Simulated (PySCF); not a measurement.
Gas-phase reaction: Sb₂ + 3 Cl₂ ⇌ 2 SbCl₃

Energies from PySCF (xtb for GFN2), thermal terms from the rigid-rotor harmonic-oscillator model, ideal gas at 1 bar. † marks an energy on the PBE0/def2-TZVP geometry and frequencies; other levels use their own. MP2 and CCSD(T) freeze the core. All species are closed-shell singlets. B3LYP is the form with VWN-RPA correlation. Sb: scalar-relativistic def2 core potential, no spin-orbit coupling. MP2 isn't extrapolated to the basis-set limit; its ΔH°(298 K) is -847.1 kJ in def2-SVP and -880.8 kJ in def2-TZVPP. CCSD(T) isn't extrapolated to the basis-set limit; its ΔH°(298 K) is -815.3 kJ in def2-SVP and -857.4 kJ in def2-TZVPP. The harmonic model lacks anharmonicity and excited electronic states, which grow with temperature; levels with a mode under 35 cm⁻¹ are left out. Soft modes under 120 cm⁻¹ make the harmonic entropy rough for SbCl₃.

ΔH° and ΔS° at 298 K: B3LYP/def2-TZVP† -873 kJ, -245 J/K; BLYP/def2-TZVP† -842 kJ, -245 J/K; CCSD(T)/def2-SVP† -815 kJ, -245 J/K; GFN2-xTB -904 kJ, -234 J/K; MP2/def2-SVP† -847 kJ, -245 J/K; MP2/def2-TZVPP† -881 kJ, -245 J/K.

Question: With the heat capacities included, give log10 K (1 bar) at 600, 800, 1200, 1800, 2000 K from B3LYP/def2-TZVP†, BLYP/def2-TZVP†, CCSD(T)/def2-SVP†, GFN2-xTB, MP2/def2-SVP†, MP2/def2-TZVPP†.

Answer: 
| T (K) | B3LYP/def2-TZVP† | BLYP/def2-TZVP† | CCSD(T)/def2-SVP† | GFN2-xTB | MP2/def2-SVP† | MP2/def2-TZVPP† |
|---|---|---|---|---|---|---|
| 600 | 63.4 | 60.7 | 58.3 | 66.7 | 61.1 | 64.0 |
| 800 | 44.5 | 42.5 | 40.7 | 47.2 | 42.8 | 45.0 |
| 1200 | 25.7 | 24.4 | 23.2 | 27.7 | 24.6 | 26.1 |
| 1800 | 13.4 | 12.5 | 11.7 | 14.9 | 12.6 | 13.6 |
| 2000 | 10.9 | 10.1 | 9.4 | 12.4 | 10.2 | 11.1 |
